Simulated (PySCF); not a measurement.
Gas-phase reaction: 5 CH2F ⇌ C2F5 + 3 H + C3H7 (n-propyl)

Energies from PySCF, thermal terms from the rigid-rotor harmonic-oscillator model, ideal gas at 1 bar. † marks an energy on the PBE0/def2-TZVP geometry and frequencies; other levels use their own. MP2 and CCSD(T) freeze the core. 6-31G* has spherical d functions here. Open shells (unrestricted): CH2F (multiplicity 2), C2F5 (multiplicity 2), H (multiplicity 2), C3H7 (n-propyl) (multiplicity 2). B3LYP is the form with VWN-RPA correlation. No R ln 2 is added for the mirror-image form of C3H7 (n-propyl). CH2F, C2F5: computed as isolated molecules; such fragments, hydroxides, amides, oligomers or adducts are transient or little studied in the gas. MP2 isn't extrapolated to the basis-set limit; its ΔH°(298 K) is -108.3 kJ in def2-SVP and -50.9 kJ in def2-TZVPP. CCSD(T) isn't extrapolated to the basis-set limit. The harmonic model lacks anharmonicity and excited electronic states, which grow with temperature; levels with a mode under 35 cm⁻¹ are left out. Internal rotation in C2F5, C3H7 (n-propyl) is treated as a harmonic vibration of one conformer, which makes the entropy rough.

| level | ΔE electronic, kJ | ΔH°(298 K), kJ | ΔS°(298 K), J/K | ΔG°(800 K), kJ |
|---|---|---|---|---|
| B3LYP/6-31G* | 24 | -5 | -203 | 145 |
| CCSD(T)/def2-SVP† | -19 | -46 | -208 | 109 |
| HF/6-31G* | 6 | -26 | -206 | 126 |
| MP2/def2-SVP† | -81 | -108 | -208 | 47 |
| PBE/def2-TZVP† | 26 | -1 | -208 | 154 |
| PBE0/def2-SVP† | -34 | -61 | -208 | 94 |
| r2SCAN/def2-TZVP† | 52 | 25 | -208 | 180 |
| LDA/def2-TZVP† | -66 | -93 | -208 | 62 |
ΔH° is lowest at MP2/def2-SVP† and highest at r2SCAN/def2-TZVP†. No reference value is set beside these.
